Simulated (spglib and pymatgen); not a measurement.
## NaFe(WO4)2 in P2/c

Space group P2/c (No. 13); a = 10.0260 Å, b = 5.8297 Å, c = 5.0778 Å, α = γ = 90.00°, β = 90.92°

```csv
atom,site,symmetry,x,y,z
Na,2f,2,0.5000,0.3123,0.2500
Fe,2e,2,0.0000,0.3392,0.2500
W,4g,1,0.2356,0.1763,0.7605
O,4g,1,0.1251,0.1248,0.0774
O,4g,1,0.6710,0.0906,0.0514
O,4g,1,0.1075,0.6249,0.0915
O,4g,1,0.3541,0.6233,0.3785
```

Task: Generate every atomic position in the conventional cell.

Result: 24 atoms, in fractional coordinates:

```csv
atom,x,y,z
Na,0.5000,0.3123,0.2500
Na,0.5000,0.6877,0.7500
Fe,0.0000,0.3392,0.2500
Fe,0.0000,0.6608,0.7500
W,0.2356,0.1763,0.7605
W,0.2356,0.8237,0.2605
W,0.7644,0.1763,0.7395
W,0.7644,0.8237,0.2395
O,0.1251,0.1248,0.0774
O,0.1251,0.8752,0.5774
O,0.8749,0.1248,0.4226
O,0.8749,0.8752,0.9226
O,0.3290,0.0906,0.4486
O,0.3290,0.9094,0.9486
O,0.6710,0.0906,0.0514
O,0.6710,0.9094,0.5514
O,0.1075,0.3751,0.5915
O,0.1075,0.6249,0.0915
O,0.8925,0.3751,0.9085
O,0.8925,0.6249,0.4085
O,0.3541,0.3767,0.8785
O,0.3541,0.6233,0.3785
O,0.6459,0.3767,0.6215
O,0.6459,0.6233,0.1215
```

The structure is the DFT-relaxed one (GGA, GGA+U or r2SCAN) of Materials Project entry mp-22076. By spglib and pymatgen, symprec 0.01 Å.
